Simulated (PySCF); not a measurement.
# Worked example: oscillator strength and radiative lifetime

Sn(Me)(SiH3) (CH6SiSn), SMILES [CH3][Sn][SiH3] (connectivity only; charge and spin as stated), neutral, multiplicity 1.

Geometry optimised at B3LYP-D3(BJ)/def2-SVP. The def2 effective core potentials stand for the cores of Sn; spin–orbit coupling is left out.

TDA-B3LYP/def2-SVPD in PySCF puts the first singlet state with f over 0.02 at 5.06 eV (vertical), with the transition dipole (-0.225, -1.119, 0.000) in atomic units.

Question: Find the oscillator strength, the wavelength and the radiative lifetime that this transition would have in vacuum if emission retraced absorption.

Answer: 
|μ|² = 1.3028 au, so |μ| = 2.90 D. ΔE = 5.06/27.211 = 0.1860 hartree. f = (2/3) ΔE |μ|² = 0.162 (the program prints 0.162).
λ = 1239.84/5.06 = 245 nm; ν = 40812 cm⁻¹.
Einstein's coefficient A = 0.6670 ν² f s⁻¹ (ν in cm⁻¹) = 1.8e8 s⁻¹, so τ = 1/A = 5.6 ns. This state is S3; the lower singlets have f = 0.008, 0.006. The figure is the radiative limit of this one transition; relaxation, internal conversion, crossing to triplets and a medium change what is measured.
